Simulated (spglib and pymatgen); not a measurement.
The cell below is in an arbitrary setting: basis, origin, orientation and order of atoms are not standard.

```xyz
20
Lattice="8.2248 -0.6108 -5.1797 -12.2575 -1.2505 1.8382 -3.2548 3.5714 -2.7468" Properties=species:S:1:pos:R:3 pbc="T T T"
Bi     2.6708     0.3302    -4.5544
Bi    -5.5936    -1.5296    -2.3736
Bi    -1.1476     0.5240    -4.7015
Bi    -5.1324     1.1330    -5.0515
Co     0.5371     0.2065    -1.8069
Co    -7.2306     1.2860    -2.2700
Mn    -3.3674     0.7565    -2.0510
Mn   -11.0806     1.9079    -2.4789
O     -9.2975     1.2810    -1.9443
O     -2.8484     2.3924    -3.0299
O     -1.4907     0.7332    -1.4755
O      4.4230     1.2548    -5.6906
O      0.3247    -0.8049    -3.5930
O     -3.8945    -0.8636    -1.0476
O     -9.6170    -1.0426    -0.2422
O    -11.8378     0.6709    -1.1896
O      1.2641     1.7068    -5.6568
O     -2.9443    -0.3393    -3.5957
O     -7.0543    -0.4181    -1.0145
O     -5.2373     0.7770    -2.6520
```

Question: Reduce this cell to its standard setting and name the space group.

Answer: Monoclinic, point group 2, Pearson symbol mS40; the primitive cell holds 20 atoms. Sites, in one of the equivalent choices of origin:

Space group C2 (No. 5); a = 9.6488 Å, b = 5.5202 Å, c = 9.7391 Å, α = γ = 90.00°, β = 108.26°

| atom | site | symmetry | x | y | z |
|---|---|---|---|---|---|
| Mn | 4c | 1 | 0.2475 | 0.4939 | 0.2504 |
| Co | 2a | 2 | 0.0000 | 0.0003 | 0.0000 |
| Co | 2b | 2 | 0.5000 | 0.9854 | 0.5000 |
| Bi | 4c | 1 | 0.3661 | 0.9574 | 0.1236 |
| Bi | 4c | 1 | 0.1338 | 0.0232 | 0.3758 |
| O | 4c | 1 | 0.1574 | 0.7797 | 0.1345 |
| O | 4c | 1 | 0.3391 | 0.2112 | 0.3689 |
| O | 4c | 1 | 0.1496 | 0.2792 | 0.0919 |
| O | 4c | 1 | 0.0935 | 0.0489 | 0.8317 |
| O | 4c | 1 | 0.1559 | 0.2106 | 0.5907 |
| O | 4c | 1 | 0.0866 | 0.4381 | 0.3299 |

The structure is the DFT-relaxed one (GGA, GGA+U or r2SCAN) of Materials Project entry mp-545769. Analysis: spglib and pymatgen, 0.01 Å.
